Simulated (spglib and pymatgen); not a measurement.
## ErInPd in P-62m

Space group P-62m (No. 189); a = b = 7.663 Å, c = 3.757 Å, α = β = 90.00°, γ = 120.00°

```csv
atom,site,symmetry,x,y,z
Er,3g,m2m,0.5934,0.5934,0.5000
In,3f,m2m,0.2620,0.2620,0.0000
Pd,1b,-62m,0.0000,0.0000,0.5000
Pd,2c,-6..,0.3333,0.6667,0.0000
```

Task: List all atoms of the conventional cell.

Result: 9 atoms, in fractional coordinates:

```csv
atom,x,y,z
Er,0.0000,0.4066,0.5000
Er,0.4066,0.0000,0.5000
Er,0.5934,0.5934,0.5000
In,0.0000,0.7380,0.0000
In,0.2620,0.2620,0.0000
In,0.7380,0.0000,0.0000
Pd,0.0000,0.0000,0.5000
Pd,0.3333,0.6667,0.0000
Pd,0.6667,0.3333,0.0000
```

The structure is the DFT-relaxed one (GGA, GGA+U or r2SCAN) of Materials Project entry mp-4508. Analysis: spglib and pymatgen, 0.01 Å.
